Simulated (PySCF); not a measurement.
Input for PySCF:
```python
from pyscf import gto, scf, dft

mol = gto.Mole()
mol.atom = '''
    C    -2.16952056   -0.96371238    0.07569488
    C    -1.25439969    0.27222208    0.18296405
    C    -1.54327689    1.00334319    1.50898963
    C    -1.58299122    1.21910886   -0.97253139
    C     0.18526337   -0.16518489    0.15311614
    O     0.63958026   -1.02179992    1.13698647
    C     1.13483401    0.21623438   -0.80453195
    C     2.39937829   -0.17981805   -0.82337117
    O     3.52317864   -0.50335577   -0.87960940
    H    -3.21338014   -0.65910296    0.09842768
    H    -1.98130486   -1.48850574   -0.85819613
    H    -2.00572333   -1.66105997    0.89543191
    H    -0.90692985    1.88084708    1.59864473
    H    -1.36368815    0.36446254    2.37198138
    H    -2.58227117    1.32346200    1.54023902
    H    -1.42368423    0.73250252   -1.93159492
    H    -0.97587916    2.11955417   -0.92186767
    H    -2.62843824    1.51399166   -0.91415755
    H    -0.08361825   -1.22081330    1.74040083
    H     0.84712260    0.88274860   -1.60030702
'''
mol.basis = '6-31g*'
mol.spin = 1
mol.verbose = 4
mol.build()

mf = dft.UKS(mol)
mf.xc = 'pbe0'
mf.kernel()
```

Problem. What total energy does PBE0/6-31G* (PySCF) give?

Solution. -423.2373 Eh

Problem. Estimate the HOMO energy that PBE0/6-31G* returns for this input.

Solution. -3.57 eV

Problem. What number of basis functions does PBE0/6-31G* give?

Solution. 148

Problem. Predict the Mulliken (on the basis functions themselves) charges in atom order from PBE0/6-31G*.

Solution. C1 -0.51, C2 -0.08, C3 -0.51, C4 -0.54, C5 0.38, O6 -0.67, C7 -0.35, C8 0.37, O9 -0.33, H10 0.18, H11 0.19, H12 0.15, H13 0.19, H14 0.15, H15 0.18, H16 0.18, H17 0.18, H18 0.18, H19 0.43, H20 0.23

Problem. Predict the nuclear repulsion energy from PBE0/6-31G*.

Solution. 448.3017 Eh

These values belong to the state on which the SCF converged, which isn't shown to be the lowest.

Problem. Roughly what does it cost on one core?

Solution. about 40 core-seconds (a rough figure).
